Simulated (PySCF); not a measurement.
Gas-phase reaction: 2 AlI ⇌ I₂ + 2 Al

Computed with PySCF (xtb for GFN2) and rigid-rotor harmonic-oscillator thermochemistry at 1 bar. Table values come from the NASA 1993 polynomials. After a fit of one offset per element over all species, the range-separated, M06-2X, PBE0/def2-QZVP and CCSD(T)/def2-TZVPP enthalpies, where run, lie to one side of the table for I₂ (+16 kJ/mol): a fault of the table's entry, another state or a shared error of the levels is possible; this was not checked at source. † marks an energy on the PBE0/def2-TZVP geometry and frequencies; other levels use their own. MP2 freezes the core. Open shells (unrestricted): Al (multiplicity 2); the rest are closed-shell singlets. GFN2 has no spin-polarisation term. Spin-orbit splitting is ignored; it lowers the true energy and changes the entropy of Al. B3LYP is the form with VWN-RPA correlation. I: scalar-relativistic def2 core potential, no spin-orbit coupling. MP2 isn't extrapolated to the basis-set limit. The table's entry may be an old estimate for AlI (not checked at source).

| level | ΔH°(298 K), kJ |
|---|---|
| table | 585.9 |
| B3LYP/def2-TZVP† | (withheld) |
| GFN2-xTB | 752.4 |
| HF/def2-TZVP† | 495.5 |
| MP2/def2-SVP† | 584.2 |
| PBE/def2-TZVP† | (withheld) |
| PBE0/def2-QZVP† | 558.9 |
| PBE0/def2-SVP† | (withheld) |
| PBE0/def2-TZVP | 564.8 |
| LDA/def2-TZVP† | (withheld) |
| ωB97M-V/def2-TZVP† | 598.3 |

Task: What belongs in the gaps?

Result: 
- B3LYP/def2-TZVP†, ΔH°(298 K), kJ: 559.1
- PBE/def2-TZVP†, ΔH°(298 K), kJ: 561.8
- PBE0/def2-SVP†, ΔH°(298 K), kJ: 577.0
- LDA/def2-TZVP†, ΔH°(298 K), kJ: 606.6
